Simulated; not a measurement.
# Ba2Ge (model cell, started as cuprite): from the cell to its phonons, part 3 of 3

Wanted: phonon frequencies of Ba2Ge (model cell, started as cuprite) and what follows from them.

DFT PBEsol, scalar-relativistic, plane waves, PAW.

So far. Step 4 (Relaxing to small forces for the phonons): The forces vanish by symmetry and the pressure is 0.003 GPa, within the tolerances set. The cell now holds 59.75 Å³/atom. Step 5 (Linear response at the zone centre): Before it was imposed, the acoustic sum rule was missed by 5.3e-5 eV/Å². Small misses are needed for a sound result but don't prove that mesh and cutoff are converged. The relaxed cell has a = 7.104 Å (conventional setting).

The structure was built from a prototype and need not be the compound's stable phase.

**6. Phonons on a q mesh**

Stability and thermal properties need the whole zone. Linear response on a 2×2×2 q mesh gives force constants as far as a supercell of that size would.

The input, input.yaml:

```yaml
crystal:
  lattice:
    - [7.1039125546, 0.0, 0.0]
    - [0.0, 7.1039125546, 0.0]
    - [0.0, 0.0, 7.1039125546]
  atoms:
    - { symbol: Ge, position: [0.0, 0.0, 0.0] }
    - { symbol: Ge, position: [0.5, 0.5, 0.5] }
    - { symbol: Ba, position: [0.25, 0.25, 0.25] }
    - { symbol: Ba, position: [0.75, 0.75, 0.25] }
    - { symbol: Ba, position: [0.75, 0.25, 0.75] }
    - { symbol: Ba, position: [0.25, 0.75, 0.75] }
kpoints:
  mp_grid: { grid: [6, 6, 6] }
hamiltonian:
  xc: pbesol
scf:
  occupations: { method: methfessel_paxton, width: 0.2 }
output:
  eigenvalues: true
phonons:
  method: dfpt
  qmesh: [2, 2, 2]
  temperatures: { t_max: 1000, t_step: 50 }
  qpath:
    path:
      - [[0.0, 0.0, 0.0], [0.0, 0.5, 0.0], [0.5, 0.5, 0.0], [0.0, 0.0, 0.0], [0.5, 0.5, 0.5], [0.0, 0.5, 0.0]]
      - [[0.5, 0.5, 0.5], [0.5, 0.5, 0.0]]
    npoints: 10
```

Run with:

```
dft run input.yaml --threads 8 --pin off --max-ram 14336MiB --backend cpu --events-out ev --progress --plain --runs-dir out
```

Numbers of over 12 decimals in the logs are rounded to 6 here.

The log of the run:

```text
Warning: phonons: the dynamical matrix that this run interpolates holds no multipole term above the dipole-dipole one, and a site of this crystal is no centre of inversion, so its interpolated transverse optical and acoustic branches and sound speeds can stay off near Gamma, and the density of states and the thermodynamics with them. What a run solves at a wave vector of phonons.qpoints, Gamma apart, where the deck admits one, is free of this, and under fd what a larger phonons.supercell samples
[...]
Crystal: 6 atoms, lattice volume = 358.503 Å³
Basis set: ecut = 420 eV, 6979 PW (Γ), exchange–correlation on 96×96×96 points (8 copies of the dense FFT grid, shifted against one another)
Bands: 41, of which v1, the nominal top of the filled ones, is band 34 counted from 1 (33 counted from 0)
Symmetry: 48 space group operations
k-points: 20 of 216
[...]
SCF iter   1: F=—  HF=-31956.668657 eV  |F-HF|=—  |Δ(HF+E_count)|=         —  Δρ=1.82e-3  dr2=1.70e-2  ethr=1.77e-3  ⟨swp⟩=9.5  Hψ=3850  notcnv=0
[...]
SCF iter  11: F=-31956.666188 eV  HF=-31956.666188 eV  |F-HF|=3.64e-12  |Δ(HF+E_count)|=  3.64e-11  S|Δr|=    0.00e0  Δρ=3.30e-8  dr2=4.77e-12  ethr=1.00e-12  ⟨swp⟩=7.1  Hψ=4810  notcnv=0
SCF 1 converged in 11 iterations: F = -31956.666188 eV  dr2 = 4.77e-12
[...]
SCF iter   7: F=-31956.666188 eV  HF=-31956.666188 eV  |F-HF|=2.55e-11  |Δ(HF+E_count)|=  3.64e-12  S|Δr|=    0.00e0  Δρ=3.76e-8  dr2=7.73e-12  ethr=1.00e-12  ⟨swp⟩=2.5  Hψ=1561  notcnv=0
SCF 2 converged in 7 iterations: F = -31956.666188 eV  dr2 = 7.73e-12
phonons: the bands overlap, so this run is a metal and interpolates without the dipole-dipole term. If the crystal is really an insulator or semiconductor, its LO-TO splitting is missing
NSCF: frozen V_eff on 20 k-points
[...]
DFPT response loops at q = (0, 0, 0) (fractional): preconditioner auto → Kerker (q_TF=auto, 2.068 Å⁻¹) (partly filled bands, converged f_vac=0.000); β = 1.00, the filter's whole step (`scf.mixing.beta` (0.50) is not read by the response loops under this deck's `scf.mixing.preconditioner`; to damp them name `kerker` or `kerker_dos`, under which they read `scf.mixing.beta`, and type it under 1.00, their step now; both keys bind the ground state too); Broyden in place of MSR1
[...]
SCF converged after 11 iterations
[...]
Free energy (F): -31956.666188 eV
[...]
Internal energy: -31956.674132 eV  (E = F + TS)
E sigma→0 (E₀):  -31956.668174 eV
Entropy (-TS):   0.007944 eV (1.324 meV/atom)
Fermi energy:    4.377378 eV
[...]
--- Band table (eV; the first three rows and the last of 20) ---
  k-point 0: bands = [... 30 lower, 2.8569, 3.0863, 4.8313, 4.8313, 5.0596, 5.0596, 5.0596, 5.3003, ... 3 higher]
  k-point 1: bands = [... 30 lower, 2.9501, 3.1472, 4.6410, 4.6946, 4.6946, 4.8800, 5.1964, 5.3018, ... 3 higher]
  k-point 2: bands = [... 30 lower, 3.2148, 3.2804, 4.1833, 4.1833, 4.4662, 4.8480, 5.0218, 5.5062, ... 3 higher]
  k-point 19: bands = [... 30 lower, 2.9650, 4.1974, 4.1974, 4.1974, 4.6166, 4.6166, 4.6166, 5.9874, ... 3 higher]
--- Phonons (Γ-DFPT): 2 representative perturbations + reference (Σ response iterations 6) ---
  ASR residual: 6.891e-5 → 0.000e0 eV/Å²; symmetrization residual: 6.486e-6 eV/Å²
  ASR residual per site (eV/Å²): 6.89e-5 6.89e-5 5.37e-5 5.37e-5 5.37e-5 5.37e-5
[...]
--- Phonons (arbitrary-q DFPT): 4 irreducible q on the 2×2×2 mesh ---
  q = [0.0000, 0.0000, 0.0000] (star 1, of the zone-centre solve; hermiticity 4.35e-6, symmetrization 2.36e-12): -62.05 -62.05 -62.05 -0.00 0.00 0.00 26.21 26.21 26.21 41.55 41.55 107.62 111.33 111.33 111.33 153.32 153.32 153.32
  q = [0.0000, 0.0000, -0.5000] (star 3, 4 solved perturbations in 284 linear systems a pass and spin channel, the states on 112 of 216 k-point pairs; hermiticity 3.76e-6, symmetrization 1.36e-8): -40.55 -40.55 -24.19 -24.19 -22.99 -22.99 15.66 15.66 32.66 32.66 53.80 53.80 105.03 105.03 133.13 133.13 155.18 155.18
[...]
sum rule: each row above includes the acoustic sum rule's correction from the zone centre's row sums; it moved no ω² by more than (0.51 cm⁻¹)²
  mesh force constants: q→R imaginary residual 2.47e-17; ASR residual 6.891e-5 → 0.000e0 eV/Å²; symmetrization residual 3.109e-15 eV/Å²
  interpolated dispersion: 62 rows × 18 modes
  density of states and harmonic sums: on the 10×10×10 q-mesh, interpolated from the force constants of a 2×2×2 supercell (no non-analytic term)
  largest difference from the sums on the solved wave vectors: F 3.07e-1 eV, S 3.77e-4 and C_V 7.04e-5 eV/K
  zero-point energy: 0.062022 eV/cell   skipped modes (ω ≤ 0): 347, of them read as no rigid motion or as one in doubt: 344 (6.181e0 modes/cell left out, lowest -62.05 cm⁻¹)   left out of the sums: 3.44e-1 of the cell's modes: C_V's classical limit lies that fraction below 3 k_B per atom; for a crystal, a wire or a layer, F and S can be off by more, and a phonons.interpolated_qmesh denser along its periods is the remedy for the sampling
```

Elapsed: 3.3 min, on 8 threads of Arm Neoverse V2, shared host; peak memory 4.8 GiB; 26 min of CPU time.

This step gave:

| Item | Value |
| --- | --- |
| sum-rule residual before enforcement | 6.89e-5 eV/Å² |
| lowest frequency on the path | -62.05 cm⁻¹ |
| highest frequency on the path or at a solved wavevector | 155.2 cm⁻¹ |
| lowest mode on the q mesh (acoustic modes at Γ apart) | -62.05 cm⁻¹ |

Frequencies (cm⁻¹) solved at each irreducible wavevector; negative means imaginary. Frequencies by wavevector, by row:

| q in reciprocal lattice units | star | mode 1 | mode 2 | mode 3 | mode 4 | mode 16 | mode 17 | mode 18 |
| --- | --- | --- | --- | --- | --- | --- | --- | --- |
| 0 0 0 | 1 | -62 | -62 | -62 | 0 | 153.3 | 153.3 | 153.3 |
| 0 0 -0.5 | 3 | -40.5 | -40.5 | -24.2 | -24.2 | 133.1 | 155.2 | 155.2 |
| 0 -0.5 -0.5 | 3 | -35.4 | -35.4 | -34.9 | -34.9 | 136.2 | 153.7 | 153.7 |
| -0.5 -0.5 -0.5 | 1 | -40.8 | -40.8 | -30.9 | -30.9 | 154.9 | 154.9 | 154.9 |

Interpolated from a 2×2×2 q mesh. Phonon branches along the path, in cm⁻¹:

| point | branch 1 | branch 2 | branch 3 | branch 4 | branch 15 | branch 16 | branch 17 | branch 18 |
| --- | --- | --- | --- | --- | --- | --- | --- | --- |
| Γ | -62 | -62 | -62 | 0 | 111 | 153 | 153 | 153 |
| halfway | -54 | -54 | -52 | -5 | 121 | 147 | 154 | 154 |
| X | -41 | -41 | -24 | -24 | 133 | 133 | 155 | 155 |
| halfway | -39 | -39 | -34 | -34 | 135 | 135 | 154 | 154 |
| M | -35 | -35 | -35 | -35 | 136 | 136 | 154 | 154 |
| halfway | -55 | -48 | -38 | -21 | 126 | 145 | 153 | 154 |
| Γ | -62 | -62 | -62 | 0 | 111 | 153 | 153 | 153 |
| halfway | -49 | -49 | -22 | -22 | 125 | 146 | 154 | 154 |
| R | -41 | -41 | -31 | -31 | 108 | 155 | 155 | 155 |
| halfway | -42 | -40 | -31 | -29 | 126 | 145 | 154 | 155 |
| X | -41 | -41 | -24 | -24 | 133 | 133 | 155 | 155 |
| jump to R | -41 | -41 | -31 | -31 | 108 | 155 | 155 | 155 |
| halfway | -39 | -38 | -33 | -33 | 121 | 149 | 154 | 154 |
| M | -35 | -35 | -35 | -35 | 136 | 136 | 154 | 154 |

Tetrahedra on a 10×10×10 mesh, mean over bins of 2 cm-1. Interpolated from a 2×2×2 q mesh. Table of phonon density of states by wavenumber; read off at these points:

wavenumber (cm⁻¹), phonon density of states (1/cm⁻¹/cell) and a bar:
```
    -63.0      0.000 
    -57.0      0.038 ##
    -51.0      0.064 ###
    -45.0      0.112 ######
    -41.0      0.231 ############
    -39.0      0.130 #######
    -33.0      0.128 #######
    -31.0      0.211 ###########
    -27.0      0.197 ##########
    -21.0      0.150 ########
    -19.0      0.186 ##########
    -15.0      0.091 #####
     -9.0      0.046 ##
     -5.0      0.041 ##
      1.0      0.036 ##
      7.0      0.042 ##
     13.0      0.091 #####
     19.0      0.103 #####
     25.0      0.074 ####
     31.0      0.231 ############
     35.0      0.239 #############
     37.0      0.157 ########
     43.0      0.045 ##
     49.0      0.030 ##
     55.0      0.012 #
     61.0      0.011 #
     67.0      0.031 ##
     73.0      0.044 ##
     79.0      0.036 ##
     85.0      0.021 #
     91.0      0.013 #
     97.0      0.006 
    101.0      0.002 
    105.0      0.485 ##########################
    107.0      0.138 #######
    113.0      0.002 
    119.0      0.021 #
    125.0      0.079 ####
    131.0      0.070 ####
    137.0      0.028 #
    143.0      0.088 #####
    149.0      0.043 ##
    155.0      0.568 ##############################
```

The partial phonon density of states has structure finer than the step of the table below, so its rows give means over 5 cm⁻¹, whole bins alone (the curve runs from -72 to 170 cm⁻¹). Peaks (cm⁻¹: height): Ba -41.6: 0.152, -27.9: 0.149, 34.4: 0.229, 154.6: 0.187; Ge 104.4: 0.317, 154.6: 0.197.

Phonopy on the run's constants, 9x9x9 mesh, Gaussian sigma 2.0 cm-1. Interpolated from a 2×2×2 q mesh. Table of partial phonon density of states by wavenumber; means over each step; values in 1/cm⁻¹/cell:

| wavenumber (cm⁻¹) | Ba | Ge |
| --- | --- | --- |
| -65 | 0.00166 | 7.3e-4 |
| -60 | 0.0161 | 0.00662 |
| -55 | 0.0345 | 0.0124 |
| -50 | 0.0567 | 0.0166 |
| -45 | 0.0952 | 0.0192 |
| -40 | 0.128 | 0.0167 |
| -35 | 0.0976 | 0.0186 |
| -30 | 0.142 | 0.0346 |
| -25 | 0.141 | 0.0290 |
| -20 | 0.127 | 0.0229 |
| -15 | 0.0975 | 0.0176 |
| -10 | 0.0509 | 0.00844 |
| -5 | 0.0252 | 0.00341 |
| 0 | 0.0183 | 0.00281 |
| 5 | 0.0296 | 0.00368 |
| 10 | 0.0746 | 0.00373 |
| 15 | 0.0814 | 0.00349 |
| 20 | 0.0913 | 0.00403 |
| 25 | 0.106 | 0.00500 |
| 30 | 0.167 | 0.00850 |
| 35 | 0.201 | 0.0111 |
| 40 | 0.0668 | 0.0123 |
| 45 | 0.0289 | 0.0223 |
| 50 | 0.0124 | 0.0106 |
| 55 | 0.00549 | 0.00481 |
| 60 | 0.0103 | 0.00904 |
| 65 | 0.0118 | 0.0107 |
| 70 | 0.0183 | 0.0165 |
| 75 | 0.0242 | 0.0223 |
| 80 | 0.0162 | 0.0154 |
| 85 | 0.0109 | 0.0104 |
| 90 | 0.00789 | 0.00780 |
| 95 | 0.00411 | 0.00464 |
| 100 | 0.00332 | 0.0724 |
| 105 | 0.00432 | 0.254 |
| 110 | 0.00180 | 0.0666 |
| 115 | 0.00453 | 0.00760 |
| 120 | 0.0150 | 0.0151 |
| 125 | 0.0346 | 0.0346 |
| 130 | 0.0344 | 0.0350 |
| 135 | 0.0190 | 0.0195 |
| 140 | 0.0293 | 0.0308 |
| 145 | 0.0372 | 0.0393 |
| 150 | 0.0676 | 0.0703 |
| 155 | 0.140 | 0.147 |
| 160 | 0.0111 | 0.0118 |
| 165 | 8.4e-6 | 9.6e-6 |

Symmetry leaves 4 wavevectors to solve. The lowest mode among them, the acoustic zeros apart, lies at Γ and is imaginary, 62.0i cm⁻¹, so the energy falls along it.

**7. Outcome**

```yaml
space_group_after_relaxation_within_0p01_a: Pn-3m
volume_per_atom: 59.8 Å³
electronic_character: no gap on this mesh
highest_optical_mode_at_the_zone_centre_no_lo_to_term: 153 cm⁻¹
lowest_optical_zone_centre_mode: -62.0 cm⁻¹
lowest_mode_on_the_q_mesh_acoustic_modes_at_gamma_apart: -62.0 cm⁻¹
highest_frequency_on_the_path_or_at_a_solved_wavevector: 155 cm⁻¹
imaginary_modes_on_the_2x2x2_q_mesh: yes
```

In words: Modes are clearly imaginary (beyond 10i cm⁻¹) at 4 of the 4 irreducible wavevectors, most at Γ (62.0i cm⁻¹), so this structure is not a minimum of the energy. The optical modes at Γ span -62 to 153 cm⁻¹ (negative means imaginary). With no gap, or one that is small against the smearing, the frequencies hang on the k mesh and the smearing, most of all near Kohn anomalies. Spin-orbit coupling is left out, which can matter for the heavy elements here. The starting cell was built on a prototype and not taken from a measurement, so the phase need not exist. These are harmonic frequencies at zero temperature: anharmonic shifts, linewidths and thermal expansion are left out.

[Logs are printed without paths, hosts, clocks, repeated set-up lines and the standing remarks that a program may print on its own settings, such as how far it seeks lower states.]

[Hosts, paths, dates, database ids (printed as entryN), source tags and the programs' standing remarks are cut or masked in the printed files.]
